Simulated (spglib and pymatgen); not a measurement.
Simulated powder pattern, Cu Kα1, λ = 1.54056 Å (kinematic, ideal powder, no thermal factors, no anomalous dispersion; the 14 strongest lines at most, above 1 %, up to 2θ = 90°):

| 2θ (°) | I/Imax (%) |
|---|---|
| 21.21 | 27 |
| 30.38 | 66 |
| 30.50 | 100 |
| 30.95 | 70 |
| 31.07 | 52 |
| 31.34 | 31 |
| 34.53 | 26 |
| 34.69 | 26 |
| 36.30 | 64 |
| 38.88 | 53 |
| 48.70 | 18 |
| 49.24 | 22 |
| 60.70 | 21 |
| 61.11 | 22 |

**Question.** Which structure gives this pattern?
A. Ba2Ga7Ag, P-4m2 (No. 115), a = b = 4.5664 Å, c = 10.8745 Å, α = β = γ = 90.00°
B. AlGa3N4, Pm (No. 6), a = 5.1456 Å, b = 3.1671 Å, c = 5.4837 Å, α = γ = 90.00°, β = 90.04°
C. Ba2AlGa3, Cm (No. 8), a = 11.3376 Å, b = 4.9449 Å, c = 7.8581 Å, α = γ = 90.00°, β = 133.46°
D. Al3GaN4, P-43m (No. 215), a = b = c = 4.4014 Å, α = β = γ = 90.00°

**Answer.** C, Ba2AlGa3, Cm (No. 8), a = 11.3376 Å, b = 4.9449 Å, c = 7.8581 Å, α = γ = 90.00°, β = 133.46°

Other candidates: AlGa3N4, DFT-relaxed, Materials Project mp-1228943; Al3GaN4, DFT-relaxed, Materials Project mp-1019378; Ba2Ga7Ag, DFT-relaxed, Materials Project mp-1228403.

Structure: Materials Project mp-1228405, relaxed with DFT. By spglib and pymatgen, symprec 0.01 Å.
